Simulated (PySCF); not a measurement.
Gas-phase reaction: GeF₄ + 4 HF ⇌ GeH₄ + 4 F₂

Computed with PySCF and rigid-rotor harmonic-oscillator thermochemistry at 1 bar. † marks an energy on the PBE0/def2-TZVP geometry and frequencies; other levels use their own. MP2 freezes the core. All species are closed-shell singlets. Ge: all electrons, no relativistic terms. MP2 isn't extrapolated to the basis-set limit; its ΔH°(298 K) is 2389.6 kJ in def2-SVP and 2502.8 kJ in def2-TZVPP. The harmonic model lacks anharmonicity and excited electronic states, which grow with temperature; levels with a mode under 35 cm⁻¹ are left out.

| level | ΔE electronic, kJ | ΔH°(298 K), kJ | ΔS°(298 K), J/K | ΔG°(1800 K), kJ |
|---|---|---|---|---|
| M06-2X/def2-TZVP† | 2484 | 2456 | 27 | 2429 |
| MP2/def2-SVP† | 2417 | 2390 | 27 | 2363 |
| PBE/def2-SVP | 2098 | 2071 | 26 | 2044 |
| PBE/def2-TZVP† | 2210 | 2182 | 27 | 2156 |
| PBE0/def2-QZVP† | 2371 | 2344 | 27 | 2317 |
| r2SCAN/def2-TZVP† | 2319 | 2292 | 27 | 2265 |
| ωB97X-V/def2-TZVP† | 2324 | 2296 | 27 | 2269 |
ΔH° is lowest at PBE/def2-SVP and highest at M06-2X/def2-TZVP†. No reference value is set beside these.
